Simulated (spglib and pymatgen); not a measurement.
## Mg₁₃Al₁₆ structure problem

Space group I-43m (No. 217); a = b = c = 10.4234 Å, α = β = γ = 90.00°

```
atom  site  symmetry       x       y       z
----  ----  --------  ------  ------  ------
Mg     24g       ..m  0.1425  0.1425  0.4551
Mg      2a      -43m  0.0000  0.0000  0.0000
Al     24g       ..m  0.0904  0.0904  0.7239
Al      8c       .3m  0.1717  0.1717  0.1717
```

Q: List the spots of the zero-order Laue zone for the beam along [210].

A: one of each Friedel pair, out to 0.58 1/Å (kinematic intensities, thin crystal, no double diffraction; above 0.5 % of the strongest):

```json
[
 {"hkl": "002", "g (1/Å)": "0.192", "d (Å)": "5.212", "I (%)": "0.7"},
 {"hkl": "1 -2 1", "g (1/Å)": "0.235", "d (Å)": "4.255", "I (%)": "4.1"},
 {"hkl": "1 -2 -1", "g (1/Å)": "0.235", "d (Å)": "4.255", "I (%)": "4.1"},
 {"hkl": "1 -2 3", "g (1/Å)": "0.359", "d (Å)": "2.786", "I (%)": "2.7"},
 {"hkl": "1 -2 -3", "g (1/Å)": "0.359", "d (Å)": "2.786", "I (%)": "2.7"},
 {"hkl": "004", "g (1/Å)": "0.384", "d (Å)": "2.606", "I (%)": "100"},
 {"hkl": "2 -4 0", "g (1/Å)": "0.429", "d (Å)": "2.331", "I (%)": "6.5"},
 {"hkl": "2 -4 2", "g (1/Å)": "0.470", "d (Å)": "2.128", "I (%)": "40"},
 {"hkl": "2 -4 -2", "g (1/Å)": "0.470", "d (Å)": "2.128", "I (%)": "40"},
 {"hkl": "1 -2 5", "g (1/Å)": "0.525", "d (Å)": "1.903", "I (%)": "4.7"},
 {"hkl": "1 -2 -5", "g (1/Å)": "0.525", "d (Å)": "1.903", "I (%)": "4.7"},
 {"hkl": "2 -4 4", "g (1/Å)": "0.576", "d (Å)": "1.737", "I (%)": "4.1"},
 {"hkl": "2 -4 -4", "g (1/Å)": "0.576", "d (Å)": "1.737", "I (%)": "4.1"},
 {"hkl": "006", "g (1/Å)": "0.576", "d (Å)": "1.737", "I (%)": "1.0"}
]
```

Coordinates from mp-1194114 of the Materials Project (computed, not measured). By spglib and pymatgen, symprec 0.01 Å.
